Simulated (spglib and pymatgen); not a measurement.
**Sr₃CoRuO₆ in R-3c**

Space group R-3c, hexagonal axes (No. 167); a = b = 9.744 Å, c = 11.166 Å, α = β = 90.00°, γ = 120.00°

```csv
atom,site,symmetry,x,y,z
Sr,18e,.2,0.3627,0.3627,0.7500
Co,6a,32,0.0000,0.0000,0.2500
Ru,6b,-3.,0.0000,0.0000,0.0000
O,36f,1,0.1764,0.0279,0.1115
```

### Question
How many optical modes are there at Γ, of which symmetry, and which show in IR and Raman spectra?

### Answer
Point group -3m, 22 atoms in the primitive cell, 66 modes. Γ = 4A1g + 6A2g + 10Eg + 5A1u + 7A2u + 12Eu. Acoustic: A2u + Eu. IR active: 6A2u + 11Eu. Raman active: 4A1g + 10Eg. Silent: 6A2g + 5A1u. (Labels as in phonopy's character tables, standard setting.)

The structure is the DFT-relaxed one (GGA, GGA+U or r2SCAN) of Materials Project entry mp-1191382. Worked out with spglib and pymatgen to 0.01 Å.
